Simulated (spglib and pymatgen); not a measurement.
AlGaN2: a form to analyse

```
CELL_PARAMETERS angstrom
      3.14528     0.00000     0.00000
     -1.57264     2.72389     0.00000
      0.00000     0.00000     5.09689
ATOMIC_POSITIONS crystal
  Al 0.00000 0.00000 0.99926
  Ga 0.66667 0.33333 0.49717
  N  0.66667 0.33333 0.11180
  N  0.00000 0.00000 0.62816
```

Task: Give the reciprocal lattice vectors (with 2π) and the volume of the Brillouin zone.

Result: rows in 1/Å:
```
1.9977  1.1533  0.0000
0.0000  2.3067  0.0000
0.0000  0.0000  1.2327
```

Zone volume 5.680 Å⁻³.

Task: How many irreducible k-points remain of a Γ-centred 16×16×9 mesh, with time reversal?

Result: 234 of 2304.

The structure is the DFT-relaxed one (GGA, GGA+U or r2SCAN) of Materials Project entry mp-1228894. Analysis: spglib and pymatgen, 0.01 Å.
